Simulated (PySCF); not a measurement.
Gas-phase reaction: 3 SiHCl + 2 H = 2 SiH2 + SiHCl3

Energies from PySCF, thermal terms from the rigid-rotor harmonic-oscillator model, ideal gas at 1 bar. † marks an energy on the PBE0/def2-TZVP geometry and frequencies; other levels use their own. 6-31G* has spherical d functions here. Open shells (unrestricted): H (multiplicity 2); the rest are closed-shell singlets. B3LYP is the form with VWN-RPA correlation. SiHCl: computed as isolated molecules; such fragments, hydroxides, amides, oligomers or adducts are transient or little studied in the gas.

PBE0/def2-SVP† gives ΔH°(298 K) = -543 kJ.

Q: What do M06-2X/def2-TZVP†, B3LYP/6-31G*, PBE/def2-SVP give?

A: M06-2X/def2-TZVP†: -547 kJ; B3LYP/6-31G*: -536 kJ; PBE/def2-SVP: -520 kJ. For scale, ΔH°(298 K) is -543 kJ at this level, -554 kJ at ωB97M-V/def2-TZVP†, and runs from -616 to -458 kJ over the 20 levels computed.
